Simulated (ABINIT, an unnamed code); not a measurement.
# MgHCl (P3m1): zone-centre phonons, part 3 of 3

Aim: the zone-centre modes of MgHCl (P3m1).

ABINIT 10.8.3; DFT LDA, scalar-relativistic, plane waves, HGH norm-conserving pseudopotentials.

So far, highest optical zone-centre mode (no LO-TO term) (cm⁻¹): step 6 (modes with the sum rule) 877. The relaxed cell has a = 3.304, c = 4.717 Å (conventional setting).

The structure was built from a prototype and need not be the compound's stable phase.

## 7. Sum rules set otherwise (asr 0)

Without the rule the raw error of the acoustic modes shows.

Input file anaddb.abi:

```
ddb_filepath "gamma_DDB"
output_file "anaddb.abo"
outdata_prefix "anaddb"
asr 0
chneut 0
enunit 2
eivec 1
nph1l 1
qph1l 0.0 0.0 0.0 1.0
dieflag 1
nph2l 3
qph2l 
    1.0 0.0 0.0 0.0
    0.0 0.0 1.0 0.0
    1.0 1.0 1.0 0.0
```

Input file mrgddb.in:

```
gamma_DDB
merged
2
dfpt_gammao_DS2_DDB
gso_DDB
```

On the command line:

```bash
> mrgddb < mrgddb.in > mrgddb.log
> OMP_NUM_THREADS=1 anaddb anaddb.abi > anaddb.log
```

anaddb.abo, the main output file:

```text
[banners, grids, parts of the stress and lines that vanish by symmetry left out]
-outvars_anaddb: echo values of input variables ----------------------

 Flags :
[...]
Dielectric Tensor and Effective Charges
[...]
Effective charge tensors after
[...]
Phonon wavevector (reduced coordinates) :  0.00000  0.00000  0.00000
 Phonon energies in Hartree :
[...]
Phonon energies in meV     :
- -2.335757E-01  4.440257E-01  4.440257E-01  2.683432E+01  2.683432E+01
-  3.756005E+01  9.711497E+01  9.711497E+01  1.087594E+02
 Phonon frequencies in cm-1    :
- -1.883915E+00  3.581309E+00  3.581309E+00  2.164334E+02  2.164334E+02
-  3.029423E+02  7.832851E+02  7.832851E+02  8.772035E+02
 Phonon frequencies in Thz     :
- -5.647835E-02  1.073649E-01  1.073649E-01  6.488510E+00  6.488510E+00
-  9.081980E+00  2.348230E+01  2.348230E+01  2.629790E+01
 Phonon energies in Kelvin  :
- -2.710533E+00  5.152704E+00  5.152704E+00  3.113994E+02  3.113994E+02
-  4.358663E+02  1.126972E+03  1.126972E+03  1.262100E+03
[...]
-  1  0.00000000E+00  3.00546659E-03  0.00000000E+00
-     0.00000000E+00  0.00000000E+00  0.00000000E+00
-  2  0.00000000E+00  3.00404409E-03  0.00000000E+00
-     0.00000000E+00  0.00000000E+00  0.00000000E+00
-  3  0.00000000E+00  3.00502367E-03  0.00000000E+00
-     0.00000000E+00  0.00000000E+00  0.00000000E+00
[...]
-  1  3.00546659E-03  0.00000000E+00  0.00000000E+00
-     0.00000000E+00  0.00000000E+00  0.00000000E+00
-  2  3.00404409E-03  0.00000000E+00  0.00000000E+00
-     0.00000000E+00  0.00000000E+00  0.00000000E+00
-  3  3.00502367E-03  0.00000000E+00  0.00000000E+00
-     0.00000000E+00  0.00000000E+00  0.00000000E+00
[...]
-  1  0.00000000E+00 -3.62440352E-03  0.00000000E+00
-     0.00000000E+00  0.00000000E+00  0.00000000E+00
-  2  0.00000000E+00  2.52983519E-03  0.00000000E+00
-     0.00000000E+00  0.00000000E+00  0.00000000E+00
-  3  0.00000000E+00 -1.54388089E-03  0.00000000E+00
-     0.00000000E+00  0.00000000E+00  0.00000000E+00
[...]
-  1  3.62440352E-03  0.00000000E+00  0.00000000E+00
-     0.00000000E+00  0.00000000E+00  0.00000000E+00
[...]
-     0.00000000E+00  0.00000000E+00  0.00000000E+00
[...]
-     0.00000000E+00  0.00000000E+00  0.00000000E+00
[...]
-     0.00000000E+00  0.00000000E+00  0.00000000E+00
[...]
-     0.00000000E+00  0.00000000E+00  0.00000000E+00
[...]
-     2         -0.000000    -0.007685    -0.000000     0.007685
-     3         -0.007685     0.000000    -0.000000     0.007685
-     4          0.000006    -1.958219    -0.000000     1.958219
-     5          1.958219     0.000006    -0.000000     1.958219
[...]
-     7          0.000001    -1.056495    -0.000000     1.056495
-     8          1.056495     0.000001    -0.000000     1.056495
[...]
-   2     Real    0.0000E+00  1.5997E-09  0.0000E+00  0.0000E+00  0.0000E+00  0.0000E+00  1.5997E-09
[...]
-   3     Real    1.5997E-09  0.0000E+00  0.0000E+00  0.0000E+00  0.0000E+00  0.0000E+00  1.5997E-09
[...]
-   4     Real    0.0000E+00  8.4055E-05  0.0000E+00 -2.6216E-10  0.0000E+00  0.0000E+00  8.4055E-05
[...]
-   5     Real    8.4055E-05  0.0000E+00  0.0000E+00  2.6216E-10  0.0000E+00  0.0000E+00  8.4055E-05
[...]
-   7     Real    0.0000E+00  5.9525E-04  0.0000E+00 -7.0798E-10  0.0000E+00  0.0000E+00  5.9525E-04
[...]
-   8     Real    5.9525E-04  0.0000E+00  0.0000E+00  7.0798E-10  0.0000E+00  0.0000E+00  5.9525E-04
[...]
Phonon at Gamma, with non-analyticity in the
[...]
Phonon energies in Hartree :
[...]
Phonon energies in meV     :
- -2.335757E-01  4.440257E-01  4.499426E-01  2.683432E+01  3.394610E+01
[...]
Phonon frequencies in cm-1    :
- -1.883915E+00  3.581309E+00  3.629032E+00  2.164334E+02  2.737938E+02
[...]
Phonon frequencies in Thz     :
- -5.647835E-02  1.073649E-01  1.087956E-01  6.488510E+00  8.208130E+00
[...]
Phonon energies in Kelvin  :
- -2.710533E+00  5.152704E+00  5.221367E+00  3.113994E+02  3.939281E+02
[...]
Phonon at Gamma, with non-analyticity in the
[...]
Phonon energies in Hartree :
[...]
Phonon energies in meV     :
- -2.333059E-01  4.440257E-01  4.440257E-01  2.683432E+01  2.683432E+01
[...]
Phonon frequencies in cm-1    :
- -1.881739E+00  3.581309E+00  3.581309E+00  2.164334E+02  2.164334E+02
[...]
Phonon frequencies in Thz     :
- -5.641311E-02  1.073649E-01  1.073649E-01  6.488510E+00  6.488510E+00
[...]
Phonon energies in Kelvin  :
- -2.707402E+00  5.152704E+00  5.152704E+00  3.113994E+02  3.113994E+02
[...]
-     0.00000000E+00  0.00000000E+00  0.00000000E+00
[...]
-     0.00000000E+00  0.00000000E+00  0.00000000E+00
[...]
Phonon at Gamma, with non-analyticity in the
[...]
Phonon energies in Hartree :
[...]
Phonon energies in meV     :
- -2.335120E-01  4.440257E-01  4.485304E-01  2.683432E+01  3.094548E+01
[...]
Phonon frequencies in cm-1    :
- -1.883401E+00  3.581309E+00  3.617641E+00  2.164334E+02  2.495921E+02
[...]
Phonon frequencies in Thz     :
- -5.646295E-02  1.073649E-01  1.084542E-01  6.488510E+00  7.482583E+00
-  9.843100E+00  2.348230E+01  2.561614E+01  2.876554E+01
 Phonon energies in Kelvin  :
- -2.709794E+00  5.152704E+00  5.204979E+00  3.113994E+02  3.591074E+02
-  4.723943E+02  1.126972E+03  1.229381E+03  1.380528E+03
[...]
-  1  2.12518419E-03 -2.12518742E-03  0.00000000E+00
-     0.00000000E+00  0.00000000E+00  0.00000000E+00
-  2  2.12417834E-03 -2.12418155E-03  0.00000000E+00
-     0.00000000E+00  0.00000000E+00  0.00000000E+00
-  3  2.12487100E-03 -2.12487422E-03  0.00000000E+00
-     0.00000000E+00  0.00000000E+00  0.00000000E+00
[...]
-  1  2.12858098E-03  2.12857775E-03  5.84600698E-06
-     0.00000000E+00  0.00000000E+00  0.00000000E+00
-  2  2.12192814E-03  2.12192492E-03  2.94891272E-06
-     0.00000000E+00  0.00000000E+00  0.00000000E+00
-  3  2.12202314E-03  2.12201991E-03  2.25416440E-06
-     0.00000000E+00  0.00000000E+00  0.00000000E+00
[...]
Direction                     Dielectric constant
[...]
0.00000   0.00000   1.00000      5.90373518
   1.00000   1.00000   1.00000      8.20016256
-
```

Read from the output:

| Property | Result |
| --- | --- |
| mean static dielectric constant | 8.200 |

Zone-centre frequencies as printed; negative means imaginary. Modes:

```
mode  frequency (cm⁻¹)
   1             -1.88
   2              3.58
   3              3.58
   4             216.4
   5             216.4
   6             302.9
   7             783.3
   8             783.3
   9             877.2
```

## 8. A second program

The same cell goes through another code, with its own cutoff. The potentials differ. Its k mesh is centred on Γ.

This step: DFT LDA, scalar-relativistic, plane waves, PseudoDojo norm-conserving pseudopotentials (unnamed code).

Input file input.yaml:

```yaml
crystal:
  lattice:
    - [3.3042876768, 0.0, 0.0]
    - [-1.6521438384, 2.8615970695, 0.0]
    - [0.0, 0.0, 4.7171185853]
  atoms:
    - { symbol: Mg, position: [0.0, 0.0, -0.056248714] }
    - { symbol: Cl, position: [0.3333333333, 0.6666666667, 0.2662236244] }
    - { symbol: H, position: [0.6666666667, 0.3333333333, 0.7900250896] }
kpoints:
  mp_grid: { grid: [6, 6, 4] }
hamiltonian:
  xc: lda
  pseudopotentials: { kind: nc, accuracy: standard }
scf:
  occupations: { method: fixed }
output:
  eigenvalues: true
phonons:
  method: dfpt
  dielectric: true
  rigid_motions: translations
```

On the command line:

```bash
> dft run input.yaml --threads 4 --pin off --max-ram 8192MiB --backend cpu --events-out ev --progress --plain --runs-dir out
```

Log:

```text
Engine: dft, x86_64-unknown-linux-gnu
Pseudopotentials: kind: nc
Pseudopotential: Mg, nc, valence charge 10, recommended cutoff 1142.878222 eV (normal), Mg.nc.paw (PseudoDojo's, or run here from an input of PseudoDojo's; its table is named by hamiltonian.pseudopotentials.accuracy)
Pseudopotential: Cl, nc, valence charge 7, recommended cutoff 761.918815 eV (normal), Cl.nc.paw (PseudoDojo's, or run here from an input of PseudoDojo's; its table is named by hamiltonian.pseudopotentials.accuracy)
Pseudopotential: H, nc, valence charge 1, recommended cutoff 1006.821291 eV (normal), H.nc.paw (PseudoDojo's, or run here from an input of PseudoDojo's; its table is named by hamiltonian.pseudopotentials.accuracy)
Functional definition: SPW92
  exchange = slater_x
  correlation = pw_c
Crystal: 3 atoms, lattice volume = 44.603 Å³
Basis set: ecut = 1142.878222 eV, 3873 PW (Γ), exchange–correlation on 80×80×108 points (8 copies of the dense FFT grid, shifted against one another)
Bands: 13, of which v1, the nominal top of the filled ones, is band 9 counted from 1 (8 counted from 0)
Symmetry: 6 space group operations
k-points: 47 of 144 (irreducible under 2 space group operations, time reversal used)
Non-local potential: Mg, projectors of the file, l = 0: 2, l = 1: 2
Non-local potential: Cl, projectors of the file, l = 0: 2, l = 1: 2, l = 2: 2
Non-local potential: H, projectors of the file, l = 0: 2, l = 1: 1
Initial density: superposition of atomic densities (chi_scale 0.1, normalization cell, long waves kept (reshape's long-wave potential 0.05 eV rms))
Initial wavefunctions: pseudopotential atomic-orbital guess
Functional: x = slater, c = lda
SCF iter   1: F=—  HF=-2079.478602 eV  |F-HF|=—  |Δ(HF+E_count)|=         —  Δρ=8.84e-2  dr2=4.64e0  ethr=3.10e-3  ⟨swp⟩=5.0  Hψ=3345  notcnv=0  defer=86
preconditioner: auto → none  [insulator: Δε(μ)=1.947 eV  Ē_g=11.612 eV  n_scr=8 (ndim 8)  ℏωp=17.6 eV  f_vac=0.000  ε∞_Penn≈3.3]
SCF iter   2: F=—  HF=-2077.901822 eV  |F-HF|=—  |Δ(HF+E_count)|=    1.58e0  Δρ=2.92e-2  dr2=4.56e-1  ethr=3.10e-3  ⟨swp⟩=4.7  Hψ=1901  notcnv=0  defer=90
SCF iter   3: F=—  HF=-2077.754425 eV  |F-HF|=—  |Δ(HF+E_count)|=   1.47e-1  Δρ=1.08e-2  dr2=3.19e-2  ethr=2.53e-3  ⟨swp⟩=3.7  Hψ=1299  notcnv=0  defer=92
SCF iter   4: F=—  HF=-2077.746154 eV  |F-HF|=—  |Δ(HF+E_count)|=   8.27e-3  Δρ=3.14e-3  dr2=1.48e-3  ethr=1.77e-4  ⟨swp⟩=3.0  Hψ=1148  notcnv=0  defer=94
SCF iter   5: F=—  HF=-2077.746156 eV  |F-HF|=—  |Δ(HF+E_count)|=   2.36e-6  Δρ=6.38e-4  dr2=1.07e-4  ethr=8.20e-6  ⟨swp⟩=3.1  Hψ=981  notcnv=0  defer=94
SCF iter   6: F=—  HF=-2077.746141 eV  |F-HF|=—  |Δ(HF+E_count)|=   1.56e-5  Δρ=8.54e-5  dr2=4.04e-6  ethr=5.92e-7  ⟨swp⟩=2.0  Hψ=793  notcnv=0  defer=94
SCF iter   7: F=—  HF=-2077.746140 eV  |F-HF|=—  |Δ(HF+E_count)|=   4.72e-7  Δρ=1.79e-5  dr2=6.56e-8  ethr=2.24e-8  ⟨swp⟩=2.0  Hψ=759  notcnv=0  defer=38
SCF iter   8: F=—  HF=-2077.746249 eV  |F-HF|=—  |Δ(HF+E_count)|=   1.08e-4  Δρ=4.23e-6  dr2=7.82e-9  ethr=3.64e-10  ⟨swp⟩=2.0  Hψ=834  notcnv=0  defer=12
SCF iter   9: F=—  HF=-2077.746249 eV  |F-HF|=—  |Δ(HF+E_count)|=   2.54e-9  Δρ=5.90e-7  dr2=1.89e-10  ethr=4.34e-11  ⟨swp⟩=2.3  Hψ=817  notcnv=0  defer=12
SCF iter  10: F=-2077.746249 eV  HF=-2077.746249 eV  |F-HF|=1.82e-12  |Δ(HF+E_count)|=  4.91e-11  Δρ=8.11e-8  dr2=1.91e-12  ethr=1.00e-12  ⟨swp⟩=10.6  Hψ=4654  notcnv=0
SCF 1 converged in 10 iterations: F = -2077.746249 eV  dr2 = 1.91e-12
DFPT response loops at Γ: preconditioner auto → none (the input reference at scf.mixing.eps_inf says where Resta's filter doesn't serve); β = 0.50; Broyden in place of MSR1
── the response to a field inside a basis, on 6×6×4 k-points: an SCF that follows is theirs, and a resumed run solves both again ──
Bands: 10, of which v1, the nominal top of the filled ones, is band 9 counted from 1 (8 counted from 0)
k-points: 42 of 144 (irreducible under 2 space group operations, time reversal used)
Initial density: handed on by an earlier stage of this run
Initial wavefunctions: pseudopotential atomic-orbital guess (no wavefunctions were taken with the density)
Eigensolver: Dense (42 Hₖ)
SCF iter   1: F=—  HF=-2077.744944 eV  |F-HF|=—  |Δ(HF+E_count)|=         —  Δρ=1.01e-4  dr2=6.96e-7  ethr=1.00e-1
preconditioner: auto → none  [insulator: Δε(μ)=4.153 eV  Ē_g=9.979 eV  n_scr=8 (ndim 8)  ℏωp=17.6 eV  f_vac=0.003  ε∞_Penn≈4.1]
SCF iter   2: F=—  HF=-2077.744944 eV  |F-HF|=—  |Δ(HF+E_count)|=   3.31e-7  Δρ=4.96e-5  dr2=1.06e-7  ethr=3.86e-9
SCF iter   3: F=-2077.744944 eV  HF=-2077.744944 eV  |F-HF|=8.21e-9  |Δ(HF+E_count)|=   1.32e-7  Δρ=1.55e-5  dr2=1.72e-8  ethr=5.88e-10
SCF 1 converged in 3 iterations: F = -2077.744944 eV  dr2 = 1.72e-8
DFPT response loops at Γ: mixed as the last ones told, above
WARN: field response: ε∞ stands inside a basis, on 6×6×4 points; the force constants stand on the 6×6×4 k-mesh, whose period is 13.12 times the interband length at k = (0.0000, 0.0000, -0.5000), direct gap 5.789 eV, under 14: take them and everything formed from them as unconverged, and compare with a denser kpoints.mp_grid
SCF converged after 10 iterations
Free energy (F): -2077.746249 eV
Harris-Foulkes:  -2077.746249 eV  (|F-HF|=1.82e-12)
Internal energy: -2077.746249 eV  (E = F + TS)
E sigma→0 (E₀):  -2077.746249 eV
Fermi energy:    3.354539 eV
--- Per-component energies (eV) ---
  E_band       = -377.951495
  E_kinetic    = 1088.474738
  E_local      = -2067.828810  (includes V_loc(G=0)·N_el)
  E_nonlocal   = -435.220033
  E_hartree    = 716.501903
  E_xc         = -341.379016
  E_vxc        = -396.381214  (∫ρ·V_xc dr)
  E_ewald      = -1038.295031
  E_smearing   = -0.000000  (= −TS)
  E_closure    = 0.000000  (closes the sum)
  Σ components = -2077.746249   (vs F -2077.746249, Δ=0.00e0)
--- Band table (eV; the first three rows and the last of 47) ---
  k-point 0: bands = [... 5 lower, -0.7179, 0.7189, 2.8074, 2.8074, 10.7349, 12.6680, 13.9236, 13.9236]
  k-point 1: bands = [... 5 lower, -1.7038, 2.1834, 2.8176, 2.8176, 10.1035, 12.2387, 14.0897, 14.0897]
  k-point 2: bands = [... 5 lower, -2.2417, 2.8278, 2.8278, 3.3545, 9.1440, 12.4139, 14.2985, 14.2985]
  k-point 46: bands = [... 5 lower, -0.8493, 0.5323, 1.1796, 2.7029, 8.0439, 10.0522, 12.0321, 12.3269]
--- Phonons (Γ-DFPT): 6 representative perturbations + reference, on 47 of 144 k-points (Σ response iterations 20) ---
  k mesh reduced under 2 symmetry operations, with k and −k counted as one. Each operation leaves every solved perturbation unchanged. A smaller set is not considered because the run solves the response to a homogeneous field
  ASR residual: 9.803e-5 → 0.000e0 eV/Å²; symmetrization residual: 2.622e-6 eV/Å²
  ASR residual per site (eV/Å²): 9.80e-5 7.73e-5 1.76e-6
  Γ frequencies (cm⁻¹): 0.00 0.00 0.00 231.45 231.45 317.55 811.32 811.32 885.06
  ε∞ (high-frequency dielectric tensor):
        3.823469     0.000000     0.000000
        0.000000     3.823469     0.000000
        0.000000     0.000000     3.486638
  ε⁰ (static dielectric tensor: ions relaxed, cell fixed):
        8.688235     0.000000     0.000000
        0.000000     8.688235    -0.000000
        0.000000    -0.000000     5.677910
  ε⁰ − ε∞ (ionic part):
        4.864767     0.000000     0.000000
        0.000000     4.864767    -0.000000
        0.000000    -0.000000     2.191272
  softest optical mode at Γ: 231.45 cm⁻¹; the repairs (sum rule, projections) moved no ω² at Γ by more than (2.73 cm⁻¹)²
  Born effective charges Z* (e; rows j = field, columns β = displacement):
    site 0:
         2.15411    0.00000    0.00000
         0.00000    2.15411    0.00000
         0.00000    0.00000    1.75950
    site 1:
        -1.14103   -0.00000   -0.00000
        -0.00000   -1.14103   -0.00000
        -0.00000   -0.00000   -1.16813
    site 2:
        -1.01308   -0.00000   -0.00000
        -0.00000   -1.01308   -0.00000
        -0.00000   -0.00000   -0.59138
  Z* charge neutrality: 3.579e-3 e pre-enforcement
  solved inside a basis spanned on kpoints, on 6×6×4 k-points, its susceptibility summed on 10×10×6: ε∞ is read to err by 1.1e-2, Z* by 1.3e-2 e (field_mesh: kpoints solves on kpoints); Z* is corrected for what the basis lacks
  optical modes at Γ without the LO–TO term, one row a degenerate level:
      ω (cm⁻¹)  modes    IR ((D/Å)²/amu)
        231.45      2             6.7725
        317.55      1             3.5555
        811.32      2            50.7119
        885.06      1             8.2756
  optical modes at Γ + LO–TO along q̂ = [1.0000, 0.0000, 0.0000]:
      ω (cm⁻¹)  modes    IR ((D/Å)²/amu)
        231.45      1             3.3863
        284.44      1             1.3875
        317.55      1             3.5555
        811.32      1            25.3559
        885.06      1             8.2756
        995.17      1            27.3547
  optical modes at Γ + LO–TO along q̂ = [0.0000, 1.0000, 0.0000]:
      ω (cm⁻¹)  modes    IR ((D/Å)²/amu)
        231.45      1             3.3863
        284.44      1             1.3875
        317.55      1             3.5555
        811.32      1            25.3559
        885.06      1             8.2756
        995.17      1            27.3547
  optical modes at Γ + LO–TO along q̂ = [0.0000, 0.0000, 1.0000]:
      ω (cm⁻¹)  modes    IR ((D/Å)²/amu)
        231.45      2             6.7725
        377.18      1             2.5416
        811.32      2            50.7119
        950.88      1             9.2895
```

Elapsed: 54 s, on 4 threads; peak memory 0.77 GiB.

This step gave:

| Property | Result |
| --- | --- |
| gap on the k-mesh | 3.686 eV |
| sum-rule residual before enforcement | 9.80e-5 eV/Å² |
| miss of the charge sum rule | 0.003579 e |
| estimated error of the dielectric tensor | 0.01097 |
| estimated error of the Born charges | 0.01295 e |
| highest optical zone-centre mode (no LO-TO term) | 885.1 cm⁻¹ |
| lowest optical zone-centre mode | 231.4 cm⁻¹ |
| mean high-frequency dielectric constant | 3.711 |
| largest Born charge in size (third of the trace) | 2.023 e |
| mean static dielectric constant | 7.685 |
| highest mode moved by the LO-TO term | 995.2 cm⁻¹ |

Transverse modes. Lines of the infrared spectrum (strongest = 100):

```
position (cm⁻¹)  label  IR intensity ((D/Å)²/amu), degenerate modes summed, relative
            232      E                                                            13
            318     A1                                                           7.0
            811      E                                                           100
            885     A1                                                            16
```

The log warns that the force constants on this k mesh are to be taken as unconverged.

## 9. The two compared: ABINIT HGH and the unnamed code, PseudoDojo

Numbers from this step:

```yaml
root_mean_square_difference: 19.57 cm⁻¹
largest_difference: 28.03 cm⁻¹
```

Frequencies side by side, by row:

```
q (reciprocal lattice)  mode  ABINIT HGH (cm⁻¹)  unnamed, PseudoDojo (cm⁻¹)
                 0 0 0     1                  0                          0
                 0 0 0     2                  0                          0
                 0 0 0     3                  0                          0
                 0 0 0     4              216.4                      231.4
                 0 0 0     5              216.4                      231.4
                 0 0 0     6              302.9                      317.6
                 0 0 0     7              783.3                      811.3
                 0 0 0     8              783.3                      811.3
                 0 0 0     9              877.2                      885.1
```

The two runs side by side. Further quantities:

```
                                                                               quantity  ABINIT HGH  unnamed, PseudoDojo
                                                                                mean ε∞       3.687               3.711
largest Born charge in size (e; the first before, the second after the charge sum rule)       2.027               2.023
```

At the zone centre the largest difference (acoustic modes at Γ apart) is 3 % of the highest mode.

## 10. What came out

- space group after relaxation: P3m1
- volume per atom: 14.9 Å³
- highest optical zone-centre mode (no LO-TO term): 877.2 cm⁻¹
- lowest optical zone-centre mode: 216.4 cm⁻¹
- highest mode moved by the LO-TO term: 971.2 cm⁻¹
- mean high-frequency dielectric constant: 3.69
- largest Born charge in size (third of the trace): 2.03 e
- mean static dielectric constant: 8.20
- imaginary optical modes at the zone centre (no q mesh in this session): none
- largest difference from the unnamed code, PseudoDojo: 28.0 cm⁻¹

What this shows: At the LDA level the optical modes of MgHCl (P3m1) at the zone centre (no LO-TO term) run from 216 to 877 cm⁻¹. The base run prints -0.57 GPa, mostly the error of a finite basis; the relaxation, with a smoothed and higher cutoff, had brought the cell to rest. Along the directions run, the highest mode that the macroscopic field moves lies at 971 cm⁻¹. Lattice motion raises the mean dielectric constant from 3.687 to 8.196. ABINIT HGH and the unnamed code, PseudoDojo differ by 19.6 cm⁻¹ in the root mean square and by 28.0 cm⁻¹ at most, 3.2 % of the highest mode compared (acoustic modes at Γ left out); the two use different potentials, and the cell was not relaxed for the second set. These are harmonic frequencies at zero temperature: anharmonic shifts and linewidths and thermal expansion are left out. The HGH files keep few electrons and have no core correction, which is cheap but rough for Mg. The unnamed code's log warns that force constants on this k mesh are to be taken as unconverged. The structure is a hypothetical one, built on a prototype.

[Host names and launcher messages were left out of these logs when they were recorded.]

[Logs are printed without paths, hosts, clocks, repeated set-up lines and the standing remarks that a program may print on its own settings, such as how far it seeks lower states.]

[Hosts, paths, dates, database ids (printed as entryN), source tags and the programs' standing remarks are cut or masked in the printed files.]
